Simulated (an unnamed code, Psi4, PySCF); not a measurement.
cyanogen (C₂N₂), singlet, at a GFN2-xTB geometry. Base run: HF/6-31G* run with PySCF.

Geometry (Å):
```xyz
4

N      0.0000     0.0000    -1.8351
C      0.0000     0.0000    -0.6891
C      0.0000     0.0000     0.6891
N      0.0000     0.0000     1.8351
```
All else is at PySCF's defaults.

The same geometry, method and basis name were run in the unnamed code and Psi4 and PySCF, at each program's defaults and at the settings that a row names. The base is PySCF at its defaults. Differences at the defaults can come from grids, fitting, cores and function types together.

```tsv
code and settings	ΔE vs base (mEh)	basis functions	E (Eh)	SCF cycles
PySCF, defaults (exact integrals, spherical functions)	0.000	56	-184.58918	9
Psi4, defaults (density fitting with its default set, Cartesian functions)	-0.515	60	-184.58970	8
unnamed code, defaults (factorised integrals, Cartesian functions)	-0.929	60	-184.59011	-
PySCF, density fitting with def2-universal-jkfit	0.100	56	-184.58908	9
Psi4, exact integrals, spherical functions	0.000	56	-184.58918	10
unnamed code, high accuracy, Cartesian functions as the basis file defines them	-0.930	60	-184.59011	-
```
